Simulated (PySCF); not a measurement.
Gas-phase reaction: 2 MoO3 + 4 HO2 = 2 MoO2(OH)2 + 3 O2

Computed with PySCF and rigid-rotor harmonic-oscillator thermochemistry at 1 bar. † marks an energy on the PBE0/def2-TZVP geometry and frequencies; other levels use their own. CCSD(T) freezes the core. Open shells (unrestricted): HO2 (multiplicity 2), O2 (multiplicity 3); the rest are closed-shell singlets. B3LYP is the form with VWN-RPA correlation. Mo: scalar-relativistic def2 core potential, no spin-orbit coupling. CCSD(T) isn't extrapolated to the basis-set limit. Strong static correlation: MoO3. Warning, large T1 diagnostic: MoO2(OH)2, MoO3 (CCSD(T)/def2-SVP†).

| level | ΔH°(298 K), kJ |
|---|---|
| B3LYP/def2-TZVP† | -1089 |
| BLYP/def2-TZVP† | -1036 |
| CCSD(T)/def2-SVP† | ? |
| M06-2X/def2-TZVP† | ? |
| PBE/def2-SVP | -1097 |
| PBE/def2-TZVP† | -1054 |
| PBE0/def2-QZVP† | ? |
| PBE0/def2-SVP† | -1143 |
| PBE0/def2-TZVP | ? |

Question: Complete the blanks.

Answer: 
- CCSD(T)/def2-SVP†, ΔH°(298 K), kJ: -1132
- M06-2X/def2-TZVP†, ΔH°(298 K), kJ: -1160
- PBE0/def2-QZVP†, ΔH°(298 K), kJ: -1111
- PBE0/def2-TZVP, ΔH°(298 K), kJ: -1110
